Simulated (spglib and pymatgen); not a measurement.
Total pair distribution g(r) of the ideal crystal, all pairs weighted alike, broadened by a Gaussian of σ = 0.08 Å:

```
r (Å) | g(r)
      1.5 |  0.00
      1.6 | # 0.08
      1.7 | ########### 1.03
      1.8 | ############################## 2.71
      1.9 | ################# 1.53
      2.0 | ## 0.18
      2.1 |  0.00
      2.2 |  0.00
      2.3 |  0.04
      2.4 | ##### 0.43
      2.5 | ############# 1.14
      2.6 | ######### 0.85
      2.7 | #### 0.32
      2.8 | ### 0.24
      2.9 | ############ 1.10
      3.0 | ################## 1.66
      3.1 | #################### 1.81
      3.2 | ##################### 1.91
      3.3 | ############# 1.20
      3.4 | ############## 1.23
      3.5 | ######## 0.70
      3.6 | ########### 1.03
      3.7 | ################## 1.59
      3.8 | ############ 1.07
      3.9 | ############ 1.10
      4.0 | ################### 1.73
      4.1 | ############### 1.32
      4.2 | ###### 0.53
      4.3 | ##### 0.42
      4.4 | ##### 0.42
      4.5 | ######### 0.85
      4.6 | ######## 0.71
      4.7 | #### 0.40
      4.8 | #### 0.38
      4.9 | ############ 1.05
      5.0 | ################### 1.68
      5.1 | ######### 0.85
      5.2 | ######## 0.71
      5.3 | ################## 1.61
      5.4 | ##################### 1.91
      5.5 | ################# 1.54
      5.6 | ############ 1.09
      5.7 | ############# 1.15
      5.8 | ########### 1.00
      5.9 | ####### 0.66
      6.0 | ##### 0.43
```

Question: Pick the candidate that matches the pair distribution.
A. Rb2NaMnO4, P2₁/m (No. 11), a = 5.8992 Å, b = 5.9566 Å, c = 7.8551 Å, α = γ = 90.00°, β = 92.69°
B. Rb2W(OF2)2, C2/m (No. 12), a = 10.6697 Å, b = 6.1395 Å, c = 4.9797 Å, α = γ = 90.00°, β = 91.98°
C. Rb3Na(WO4)2, P-3m1 (No. 164), a = b = 6.3581 Å, c = 8.0229 Å, α = β = 90.00°, γ = 120.00°

Answer: C, Rb3Na(WO4)2, P-3m1 (No. 164), a = b = 6.3581 Å, c = 8.0229 Å, α = β = 90.00°, γ = 120.00°

Other candidates: Rb2W(OF2)2, DFT-relaxed, Materials Project mp-1219649; Rb2NaMnO4, DFT-relaxed, Materials Project mp-18873.

Coordinates from mp-1104817 of the Materials Project (computed, not measured). (spglib and pymatgen; tolerance 0.01 Å.)
